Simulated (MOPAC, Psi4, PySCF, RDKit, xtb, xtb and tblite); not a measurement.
Two geometries of SMILES o1cccc1[SiH2]C=C (C6H8OSi), relaxed at GFN2-xTB with one dihedral held; other torsions can differ between them too.

Structure A

```
16

C      3.4291    -0.4242     0.1754
C      2.3012    -0.0738    -0.4222
Si     0.9079    -1.2532    -0.8755
C     -0.6860    -0.4947    -0.2380
C     -1.9917    -0.9052    -0.2830
C     -2.7572     0.0868     0.3671
C     -1.8649     1.0361     0.7647
O     -0.6216     0.6967     0.4066
H      3.6303    -1.4471     0.4509
H      4.2047     0.2865     0.4199
H      2.1580     0.9718    -0.6702
H      0.8139    -1.3989    -2.3363
H      1.1067    -2.5712    -0.2611
H     -2.3519    -1.8095    -0.7298
H     -3.8175     0.0956     0.5184
H     -1.9923     1.9625     1.2903
```

Structure B

```
16

C      2.2790     1.0113     0.1482
C      2.3595    -0.0971    -0.5723
Si     0.9110    -1.2398    -0.9629
C     -0.6597    -0.5140    -0.2446
C     -1.3656    -0.7533     0.9038
C     -2.4594     0.1404     0.9068
C     -2.3456     0.8632    -0.2415
O     -1.2692     0.4782    -0.9387
H      1.3449     1.3419     0.5746
H      3.1326     1.6420     0.3482
H      3.3264    -0.3773    -0.9745
H      0.7598    -1.3639    -2.4171
H      1.1299    -2.5539    -0.3456
H     -1.1260    -1.4819     1.6514
H     -3.2216     0.2332     1.6536
H     -2.9473     1.6488    -0.6555
```

Which is lower in energy at the level PBE0-D3(BJ)/def2-SVP // GFN2-xTB in Psi4, and by how much?

B is lower, by 1.44 kcal/mol (dihedral C2–Si3–C4–O8: 0° in A, 80° in B).

E(B) − E(A) in kcal/mol at the other levels, on the same two geometries: GFN2-xTB (xtb and tblite) -0.42; MMFF94 // GFN2-xTB (RDKit) 0.22; PBE0/def2-SVP // GFN2-xTB (Psi4) -1.14; PBE/def2-SVP // GFN2-xTB (Psi4) -1.13; PBE-D3(BJ)/def2-SVP // GFN2-xTB (Psi4) -1.43; UFF // GFN2-xTB (RDKit) 0.25; PM7, restricted, heats of formation // GFN2-xTB (MOPAC) -0.91; AM1, restricted, heats of formation // GFN2-xTB (MOPAC) -0.61; GFN1-xTB // GFN2-xTB (xtb) -0.23; restricted B3LYP/6-31G*, spherical d, density fitting // GFN2-xTB (PySCF) -1.31; restricted Hartree-Fock/6-31G*, spherical d, density fitting // GFN2-xTB (PySCF) -1.25; restricted Hartree-Fock/STO-3G // GFN2-xTB (PySCF) -0.58; restricted B3LYP/6-311+G**, spherical d, density fitting // GFN2-xTB (PySCF) -1.17.
